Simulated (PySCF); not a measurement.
AlF (SMILES [F][Al]), singlet, geometry from GFN2-xTB (such geometries of metal compounds can be far from the true shape), with bond 2-1 at 3.0 times its length; HF/def2-SVP (PySCF).

PySCF was given this input:
```python
from pyscf import gto, scf

mol = gto.M(
    atom='''
Al   -0.000000   -0.000000   -0.676595
F     0.000000    0.000000    4.285103
''',
    basis='def2-svp',
    charge=0,
    spin=0,
    verbose=4,
)

mf = scf.RHF(mol)
mf.kernel()
mo_i, mo_e, stable_i, stable_e = mf.stability(internal=True, external=True, return_status=True, nroots=6, tol=1e-6)
print('internally stable:', stable_i, ' externally stable:', stable_e)
if not stable_e:
    umf = mf.to_uhf() if not hasattr(mf, 'xc') else mf.to_uks()
    umf.scf_summary = {}
    umf.kernel(umf.make_rdm1(mo_e, umf.mo_occ))
```

It wrote (shortened):

```
PySCF version 2.14.0

[INPUT] verbose = 4
[INPUT] num. atoms = 2
[INPUT] num. electrons = 22
[INPUT] charge = 0
[INPUT] spin (= nelec alpha-beta = 2S) = 0
[INPUT] symmetry False subgroup None
[INPUT] Mole.unit = angstrom
[INPUT] Symbol           X                Y                Z      unit          X                Y                Z       unit  Magmom
[INPUT]  1 Al     0.000000000000   0.000000000000  -0.676595000000 AA    0.000000000000   0.000000000000  -1.278579247250 Bohr   0.0
[INPUT]  2 F      0.000000000000   0.000000000000   4.285103000000 AA    0.000000000000   0.000000000000   8.097671085552 Bohr   0.0

nuclear repulsion = 12.4783357789289
number of shells = 14
number of NR pGTOs = 60
number of NR cGTOs = 32
basis = def2-svp
ecp = {}

******** <class 'pyscf.scf.hf.RHF'> ********
method = RHF
initial guess = minao
damping factor = 0
level_shift factor = 0
DIIS = <class 'pyscf.scf.diis.CDIIS'>
diis_start_cycle = 1
diis_space = 8
diis_damp = 0
SCF conv_tol = 1e-09
SCF conv_tol_grad = None
SCF max_cycles = 50
direct_scf = True
direct_scf_tol = 1e-13
Set gradient conv threshold to 3.16228e-05
Initial guess from minao.
init E= -340.564706461457
cycle= 1 E= -340.883167342881  delta_E= -0.318  |g|= 0.739  |ddm|= 0.664
cycle= 2 E= -328.739554941221  delta_E= 12.1  |g|= 2.59  |ddm|= 3.58
cycle= 3 E= -340.903013987858  delta_E= -12.2  |g|= 0.65  |ddm|= 3.57
cycle= 4 E= -340.972563053007  delta_E= -0.0695  |g|= 0.186  |ddm|= 0.873
cycle= 5 E= -340.977368240082  delta_E= -0.00481  |g|= 0.0546  |ddm|= 0.103
cycle= 6 E= -340.977910353826  delta_E= -0.000542  |g|= 0.0147  |ddm|= 0.0634
cycle= 7 E= -340.977950907672  delta_E= -4.06e-05  |g|= 0.0014  |ddm|= 0.0166
cycle= 8 E= -340.977954583424  delta_E= -3.68e-06  |g|= 0.000691  |ddm|= 0.00725
cycle= 9 E= -340.977955602854  delta_E= -1.02e-06  |g|= 0.000129  |ddm|= 0.00521
cycle= 10 E= -340.977955614244  delta_E= -1.14e-08  |g|= 2.67e-05  |ddm|= 0.00046
cycle= 11 E= -340.97795561631  delta_E= -2.07e-09  |g|= 2.38e-05  |ddm|= 0.000181
cycle= 12 E= -340.977955617091  delta_E= -7.81e-10  |g|= 3.04e-06  |ddm|= 0.000154
Extra cycle  E= -340.977955617096  delta_E= -4.89e-12  |g|= 1.39e-06  |ddm|= 7.17e-06
converged SCF energy = -340.977955617096
rhf_internal: lowest eigs of H = [0.1135116  0.11351161 0.12889681 0.12889683 0.21452423 0.22815323]
<class 'pyscf.scf.hf.RHF'> wavefunction is stable in the internal stability analysis
rhf_real2complex: lowest eigs of H = [0.02501898 0.02501898 0.02984191 0.03002467 0.03002468 0.05710362]
<class 'pyscf.scf.hf.RHF'> wavefunction is stable in the real -> complex stability analysis
rhf_external: lowest eigs of H = [-0.05024776  0.01945724  0.01945724  0.02773662  0.02773666  0.05524061]
<class 'pyscf.scf.hf.RHF'> wavefunction has an RHF/RKS -> UHF/UKS instability
internally stable: True  externally stable: False

******** <class 'pyscf.scf.uhf.UHF'> ********
method = UHF
initial guess = minao
damping factor = 0
level_shift factor = 0
DIIS = <class 'pyscf.scf.diis.CDIIS'>
diis_start_cycle = 1
diis_space = 8
diis_damp = 0
SCF conv_tol = 1e-09
SCF conv_tol_grad = None
SCF max_cycles = 50
direct_scf = True
direct_scf_tol = 1e-13
number electrons alpha = 11  beta = 11
Set gradient conv threshold to 3.16228e-05
init E= -340.949118718585
cycle= 1 E= -340.980670641601  delta_E= -0.0316  |g|= 0.13  |ddm|= 0.34
cycle= 2 E= -341.013664680135  delta_E= -0.033  |g|= 0.259  |ddm|= 0.432
cycle= 3 E= -341.033201016666  delta_E= -0.0195  |g|= 0.182  |ddm|= 0.0998
cycle= 4 E= -341.061395635057  delta_E= -0.0282  |g|= 0.114  |ddm|= 0.245
cycle= 5 E= -341.07349085071  delta_E= -0.0121  |g|= 0.0196  |ddm|= 0.299
cycle= 6 E= -341.073765596205  delta_E= -0.000275  |g|= 0.00347  |ddm|= 0.0381
cycle= 7 E= -341.073788352617  delta_E= -2.28e-05  |g|= 0.000861  |ddm|= 0.013
cycle= 8 E= -341.073791011542  delta_E= -2.66e-06  |g|= 0.000318  |ddm|= 0.00439
cycle= 9 E= -341.073791411354  delta_E= -4e-07  |g|= 0.000222  |ddm|= 0.00185
cycle= 10 E= -341.073791448194  delta_E= -3.68e-08  |g|= 0.00013  |ddm|= 0.000696
cycle= 11 E= -341.073791457711  delta_E= -9.52e-09  |g|= 2.67e-05  |ddm|= 0.000257
cycle= 12 E= -341.073791458181  delta_E= -4.7e-10  |g|= 1.98e-06  |ddm|= 5.05e-05
Extra cycle  E= -341.073791458185  delta_E= -3.64e-12  |g|= 8.47e-07  |ddm|= 5.9e-06
converged SCF energy = -341.073791458185  <S^2> = 1.0089542  2S+1 = 2.2440626
```
